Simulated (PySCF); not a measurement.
Calculation: PBE-D3(BJ)/def2-TZVP // B3LYP-D3(BJ)/def2-TZVP (PySCF). Isolated molecules, 0 K electronic values unless said otherwise. One relaxed conformer stands for a flexible species; it need not be the lowest. Delta-SCF ions had no search for a lower state. Excitations are Tamm–Dancoff values on a coarser integration grid. The basis has no diffuse functions, so Rydberg states are missing or too high.

Reference species (SMILES): `N#CCC=O` (neutral, multiplicity 1).

```yaml
S1 excitation (TDA): 4.17 eV
S1 oscillator strength: 0.001
S1–T1 gap (TDA): 0.64 eV
vertical ionisation energy (Delta-SCF): 10.44 eV
```

After one change: the S1 excitation (TDA) decreases by 1.87 eV; the S1 oscillator strength stays essentially unchanged; the S1–T1 gap (TDA) drops by 0.07 eV; the vertical ionisation energy (Delta-SCF) falls by 1.08 eV.

Problem. Name the change that produced these shifts. The new species is one of these.
A) `O=CS` (O–C–S–H torsion 0°)
B) `CC=O`
C) `O=CC=S` (O–C–C–S torsion 180°)
D) `CC(=O)C=O` (O–C–C–O torsion 180°)

Solution. D, `CC(=O)C=O` (O–C–C–O torsion 180°)
